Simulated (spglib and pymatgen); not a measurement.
Simulated powder pattern, Fe Kα, λ = 1.93735 Å (kinematic, ideal powder, no thermal factors, no anomalous dispersion; the 14 strongest lines at most, above 1 %, up to 2θ = 90°):

| 2θ (°) | I/Imax (%) |
|---|---|
| 16.72 | 26 |
| 18.09 | 31 |
| 20.54 | 35 |
| 33.80 | 96 |
| 33.85 | 22 |
| 35.03 | 22 |
| 36.66 | 100 |
| 39.67 | 36 |
| 41.32 | 18 |
| 41.68 | 27 |
| 41.79 | 24 |
| 58.98 | 23 |
| 61.87 | 16 |
| 71.77 | 19 |

Problem. To which candidate does the pattern belong?
A. KBi(WO4)2, C2/c (No. 15), a = 11.1205 Å, b = 10.9078 Å, c = 7.5320 Å, α = γ = 90.00°, β = 130.66°
B. KSbWO6, Ima2 (No. 46), a = 7.2829 Å, b = 10.4494 Å, c = 7.4023 Å, α = β = γ = 90.00°
C. KPr(WO4)2, C2/m (No. 12), a = 10.4126 Å, b = 11.0003 Å, c = 7.6278 Å, α = γ = 90.00°, β = 125.86°
D. KEu(WO4)2, C2/c (No. 15), a = 11.0618 Å, b = 10.8641 Å, c = 7.4846 Å, α = γ = 90.00°, β = 130.29°

Solution. D, KEu(WO4)2, C2/c (No. 15), a = 11.0618 Å, b = 10.8641 Å, c = 7.4846 Å, α = γ = 90.00°, β = 130.29°

Other candidates: KPr(WO4)2, DFT-relaxed, Materials Project mp-1211425; KBi(WO4)2, DFT-relaxed, Materials Project mp-23136; KSbWO6, DFT-relaxed, Materials Project mp-1223347.

The structure is the DFT-relaxed one (GGA, GGA+U or r2SCAN) of Materials Project entry mp-640227. By spglib and pymatgen, symprec 0.01 Å.
